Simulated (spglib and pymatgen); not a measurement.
## PrCuS2: a form to analyse

```yaml
crystal:
  lattice:
    - [6.54580, 0.00000, 0.00000]
    - [0.00000, 7.23729, 0.00000]
    - [-0.92656, 0.00000, 6.83205]
  atoms:
    - { symbol: Pr, position: [0.19014, 0.05177, 0.80060] }
    - { symbol: Pr, position: [0.80986, 0.94823, 0.19940] }
    - { symbol: Pr, position: [0.80986, 0.55177, 0.69940] }
    - { symbol: Pr, position: [0.19014, 0.44823, 0.30060] }
    - { symbol: Cu, position: [0.57386, 0.33756, 0.05065] }
    - { symbol: Cu, position: [0.42614, 0.66244, 0.94935] }
    - { symbol: Cu, position: [0.42614, 0.83756, 0.44935] }
    - { symbol: Cu, position: [0.57386, 0.16244, 0.55065] }
    - { symbol: S, position: [0.91100, 0.27452, 0.00139] }
    - { symbol: S, position: [0.08900, 0.72548, 0.99861] }
    - { symbol: S, position: [0.08900, 0.77452, 0.49861] }
    - { symbol: S, position: [0.91100, 0.22548, 0.50139] }
    - { symbol: S, position: [0.58783, 0.88495, 0.77548] }
    - { symbol: S, position: [0.41217, 0.11505, 0.22452] }
    - { symbol: S, position: [0.41217, 0.38495, 0.72452] }
    - { symbol: S, position: [0.58783, 0.61505, 0.27548] }
```

Question: Compute the reciprocal basis b1, b2, b3 (a_i·b_j = 2π δ_ij).

Answer: rows in 1/Å:
```
0.9599  0.0000  0.1302
0.0000  0.8682  0.0000
0.0000  0.0000  0.9197
```

Zone volume 0.7664 Å⁻³.

Question: Reduce the Γ-centred 5×5×5 Monkhorst–Pack mesh by symmetry and time reversal: how many points are left?

Answer: 39 of 125.

Coordinates from mp-16684 of the Materials Project (computed, not measured). (spglib and pymatgen; tolerance 0.01 Å.)
